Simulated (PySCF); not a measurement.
Gas-phase reaction: 6 GeH2Cl2 ⇌ 4 GeHCl3 + H2 + 2 GeH3

Computed with PySCF and rigid-rotor harmonic-oscillator thermochemistry at 1 bar. † marks an energy on the PBE0/def2-TZVP geometry and frequencies; other levels use their own. MP2 and CCSD(T) freeze the core. 6-31G* has spherical d functions here. Open shells (unrestricted): GeH3 (multiplicity 2); the rest are closed-shell singlets. Ge: all electrons, no relativistic terms. GeH3: computed as isolated molecules; such fragments, hydroxides, amides, oligomers or adducts are transient or little studied in the gas. MP2 isn't extrapolated to the basis-set limit. CCSD(T) isn't extrapolated to the basis-set limit.

CCSD(T)/def2-SVP† gives ΔH°(298 K) = 258 kJ.

Task: What do PBE/def2-TZVP†, HF/6-31G*, MP2/def2-TZVPP† give?

Result: PBE/def2-TZVP†: 264 kJ; HF/6-31G*: 256 kJ; MP2/def2-TZVPP†: 273 kJ. For scale, ΔH°(298 K) is 258 kJ at this level, 275 kJ at ωB97M-V/def2-TZVP†, and runs from 241 to 377 kJ over the 20 levels computed.
